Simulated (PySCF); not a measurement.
Gas-phase reaction: ethylsilane + 2 H₃SiOH ⇌ vinylsilane + 2 SiH₃ + 2 H₂O

Method: PySCF energies plus ideal-gas RRHO corrections (1 bar). † marks an energy on the PBE0/def2-TZVP geometry and frequencies; other levels use their own. CCSD(T) freezes the core. 6-31G* has spherical d functions here. Open shells (unrestricted): SiH₃ (multiplicity 2); the rest are closed-shell singlets. B3LYP is the form with VWN-RPA correlation. H₃SiOH: computed as isolated molecules; such fragments, hydroxides, amides, oligomers or adducts are transient or little studied in the gas. CCSD(T) isn't extrapolated to the basis-set limit; its ΔH°(298 K) is 569.6 kJ in def2-SVP and 596.7 kJ in def2-TZVPP. The harmonic model lacks anharmonicity and excited electronic states, which grow with temperature; levels with a mode under 35 cm⁻¹ are left out. Internal rotation in ethylsilane, H₃SiOH, vinylsilane is treated as a harmonic vibration of one conformer, which makes the entropy rough.

```
level                ΔE electronic, kJ  ΔH°(298 K), kJ  ΔS°(298 K), J/K  ΔG°(1000 K), kJ
-------------------  -----------------  --------------  ---------------  ---------------
B3LYP/6-31G*                       633             606              287              318
B3LYP/def2-TZVP†                   611             587              284              302
BLYP/def2-TZVP†                    583             558              284              273
CCSD(T)/def2-SVP†                  594             570              284              285
CCSD(T)/def2-TZVPP†                621             597              284              312
HF/6-31G*                          573             547              285              260
M06-2X/def2-TZVP†                  646             621              284              336
PBE/def2-SVP                       609             585              288              297
LDA/def2-TZVP†                     685             661              284              376
```
ΔH° is lowest at HF/6-31G* and highest at LDA/def2-TZVP†. No reference value is set beside these.
